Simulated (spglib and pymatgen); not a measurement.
Space group C2/m (No. 12); a = 12.143 Å, b = 5.029 Å, c = 4.198 Å, α = γ = 90.00°, β = 90.93°

```tsv
atom	site	symmetry	x	y	z
Ba	4i	m	0.1372	0.5000	0.2592
Si	4i	m	0.0565	0.0000	0.7527
```

**Question.** List all atoms of the conventional cell.

**Answer.** 8 atoms, in fractional coordinates:

| atom | x | y | z |
|---|---|---|---|
| Ba | 0.1372 | 0.5000 | 0.2592 |
| Ba | 0.3628 | 0.0000 | 0.7408 |
| Ba | 0.6372 | 0.0000 | 0.2592 |
| Ba | 0.8628 | 0.5000 | 0.7408 |
| Si | 0.0565 | 0.0000 | 0.7527 |
| Si | 0.4435 | 0.5000 | 0.2473 |
| Si | 0.5565 | 0.5000 | 0.7527 |
| Si | 0.9435 | 0.0000 | 0.2473 |

Coordinates from mp-1067235 of the Materials Project (computed, not measured). By spglib and pymatgen, symprec 0.01 Å.
